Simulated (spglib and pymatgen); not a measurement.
Simulated powder pattern, Cu Kα1, λ = 1.54056 Å (kinematic, ideal powder, no thermal factors, no anomalous dispersion; the 14 strongest lines at most, above 1 %, up to 2θ = 90°):

| 2θ (°) | I/Imax (%) |
|---|---|
| 15.17 | 31 |
| 15.22 | 53 |
| 21.29 | 83 |
| 26.41 | 54 |
| 26.50 | 84 |
| 29.94 | 92 |
| 30.43 | 40 |
| 30.50 | 100 |
| 40.34 | 23 |
| 40.40 | 29 |
| 46.67 | 56 |
| 46.83 | 29 |
| 53.51 | 43 |
| 56.44 | 40 |

**Question.** Which structure gives this pattern?
A) Li4SiPt3, R32, hexagonal axes (No. 155), a = b = 6.9887 Å, c = 16.5005 Å, α = β = 90.00°, γ = 120.00°
B) Li2Sm2Si3, Cmcm (No. 63), a = 4.3514 Å, b = 18.3121 Å, c = 6.7664 Å, α = β = γ = 90.00°
C) LiCaSi2, Pnma (No. 62), a = 7.9514 Å, b = 3.7996 Å, c = 10.6517 Å, α = β = γ = 90.00°
D) Li2SiS3, Cmc2₁ (No. 36), a = 11.6300 Å, b = 6.7442 Å, c = 5.9639 Å, α = β = γ = 90.00°

**Answer.** D, Li2SiS3, Cmc2₁ (No. 36), a = 11.6300 Å, b = 6.7442 Å, c = 5.9639 Å, α = β = γ = 90.00°

Other candidates: Li4SiPt3, DFT-relaxed, Materials Project mp-1105613; Li2Sm2Si3, DFT-relaxed, Materials Project mp-1210778; LiCaSi2, DFT-relaxed, Materials Project mp-13916.

Coordinates from mp-1210789 of the Materials Project (computed, not measured). Analysis: spglib and pymatgen, 0.01 Å.
